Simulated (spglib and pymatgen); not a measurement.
Ba₆Re₂N₆O: a form to analyse

A powder of Ba₆Re₂N₆O is trigonal.

Simulated powder pattern, Cu Kα, λ = 1.54184 Å (kinematic, ideal powder, no thermal factors, no anomalous dispersion; the 18 strongest lines at most, above 1 %, up to 2θ = 90°):

```tsv
2θ (°)	I/Imax (%)
16.03	14
26.52	42
27.11	100
30.36	47
32.39	68
33.84	24
38.08	16
42.34	13
44.26	12
46.47	21
48.58	22
49.46	13
53.32	13
54.62	11
57.63	13
58.37	12
59.61	9.9
60.68	12
```

Task: What lattice and cell parameters give these lines?

Result: Centring R, a = b = 8.186 Å, c = 17.663 Å, α = β = 90.00°, γ = 120.00°. Lines: 16.03° (0 1 -1 2), 26.52° (2 -1 -1 3)+(1 1 -2 3), 27.11° (2 0 -2 2), 30.36° (0006), 32.39° (0 2 -2 4), 33.84° (2 1 -3 1)+(3 -1 -2 1), 38.08° (3 0 -3 0), 42.34° (3 -2 -1 5)+(1 2 -3 5), 44.26° (2 2 -4 0), 46.47° (1 3 -4 1)+(4 -3 -1 1), 48.58° (2 0 -2 8), 49.46° (3 0 -3 6)+(0 3 -3 6), 53.32° (4 -1 -3 5)+(3 1 -4 5), 54.62° (4 -2 -2 6)+(2 2 -4 6), 57.63° (5 -3 -2 2)+(2 3 -5 2), 58.37° (0 2 -2 10), 59.61° (1 3 -4 7)+(4 -3 -1 7), 60.68° (3 2 -5 4)+(5 -2 -3 4). The structure behind the pattern has space group R-3, hexagonal axes (No. 148); the lines alone need not fix it.

Coordinates from mp-1104571 of the Materials Project (computed, not measured). (spglib and pymatgen; tolerance 0.01 Å.)
